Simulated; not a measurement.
Stretching the Si1–H4 bond in H2I2Si (SMILES I[SiH2]I) (multiplicity 1 held, fragments rigid). Energies count from the point at 1.473 Å.
Geometry at that point (charge 0, multiplicity 1):
```xyz
5

Si    -0.01220    -1.17808     0.03944
I      2.02979     0.17319     0.01774
I     -2.02578     0.21357    -0.03069
H     -0.03489    -1.96182     1.28607
H     -0.00659    -2.04373    -1.15197
```

Signs of static correlation in def2-SVP, with CASSCF(2,2), from runs.

```csv
R (Å),T1 of restricted CCSD,⟨S²⟩ of UHF,largest double amplitude of restricted CCSD,weight of the CASSCF reference in MRCISD,CASSCF natural occupations
1.178,0.010,0.000,0.042,0.878,1.99 0.01
1.325,0.010,0.000,0.043,0.877,1.99 0.01
1.473,0.010,0.000,0.043,0.877,1.98 0.02
1.620,0.010,0.000,0.040,0.877,1.97 0.03
1.767,0.011,0.000,0.040,0.877,1.96 0.04
1.988,0.011,0.000,0.050,0.877,1.93 0.07
2.209,0.013,0.265,0.096,0.877,1.88 0.12
2.577,0.018,0.737,0.238,0.876,1.76 0.24
2.945,…,0.907,0.388,0.876,1.58 0.42
3.387,0.035,0.976,0.557,0.876,1.36 0.64
3.976,0.044,1.001,…,0.876,1.17 0.83
4.713,0.048,1.006,0.842,0.876,1.06 0.94
```

Question: Fill in the missing entries.

Answer: 
- 2.945, T1 of restricted CCSD: 0.026
- 3.976, largest double amplitude of restricted CCSD: 0.728

Doubts at one or more of the structures used: a restricted determinant that unrestricted orbitals would lower (R-CCSD(T)/def2-SVP); other coupled-cluster roots lie near (R-CCSD(T)/def2-SVP); a spin-contaminated determinant (U-CCSD(T)/def2-SVP); T1 above 0.05 (U-CCSD(T)/def2-SVP).
